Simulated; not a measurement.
Short convergence ladders for Al (Fm-3m, 1 atom in the cell)

```
CELL_PARAMETERS angstrom
      0.00000     2.03107     2.03107
      2.03107     0.00000     2.03107
      2.03107     2.03107     0.00000
ATOMIC_POSITIONS crystal
  Al 0.00000 0.00000 0.00000
```

Base method: PBEsol, PAW files made with PBE (plane waves).

Base settings: basis.ecutwfc = 30.9 Ry; kpoints.mp_grid.grid = 14 14 14; hamiltonian.xc = pbesol; hamiltonian.pseudopotentials = {kind: paw} (the program's default PAW files); scf.occupations.method = gaussian; scf.occupations.width = 0.0073 Ry.

The count of work is k-points × plane waves × bands × iterations; it is no time. 

**The width of Gaussian smearing**

In this ladder: kpoints.mp_grid.grid = 23 23 23.

Narrow widths need finer meshes than wide ones, so the last steps can hold mesh noise.

```csv
scf.occupations.width,free energy less the last step's (meV/atom),energy extrapolated to zero width less the last step's (meV/atom)
0.0735 Ry,-102.74,-1.00
0.0367 Ry,-26.01,-0.52
0.022 Ry,-9.30,0.03
0.0147 Ry,-3.96,0.13
0.0073 Ry,-0.73,0.05
0.0037 Ry,0.00,0.00
```

Widest scf.occupations.width that holds the free energy within 5 meV/atom of the last step, with all finer ones: 0.0147 Ry; the step before is off by 9.3 meV/atom.

The extrapolation to zero width removes most of the smearing's effect on the energy.

**The mesh under tetrahedron occupations**

In this ladder: scf.occupations.method = tetrahedron; scf.occupations.width = default.

```tsv
kpoints.mp_grid.grid	free energy less the last step's (meV/atom)	pressure (GPa)	count of work / last
6 6 6	-33.13	-3.27	0.018
7 7 7	-18.37	-3.31	0.022
9 9 9	18.85	-3.71	0.039
11 11 11	0.31	-3.09	0.062
14 14 14	5.74	-3.24	0.12
17 17 17	-1.07	-2.98	0.18
21 21 21	-0.31	-2.90	0.32
26 26 26	-0.34	-2.83	0.57
32 32 32	0.00	-2.80	1.0
```

Coarsest kpoints.mp_grid.grid that holds the free energy within 5 meV/atom of the last step, with all finer ones: 17 17 17, at 0.18 of the last step's count of work; the step before is off by 5.7 meV/atom.

Coarsest kpoints.mp_grid.grid that holds the pressure within 0.2 GPa of the last step, with all finer ones: 17 17 17, at 0.18 of the last step's count of work; the step before is off by 0.44 GPa.

Two neighbours can agree and both be off: 6 6 6 and 7 7 7 differ by 0.04 GPa in the pressure, yet lie about 0.51 GPa from the last step.

On the base run: the starting cell has typed, rounded lattice constants, without a prior relaxation at this level. Its lattice was rescaled by up to half a per cent. The program's pressure includes its estimate of the finite-basis (Pulay) stress.

Keys are those of the program.
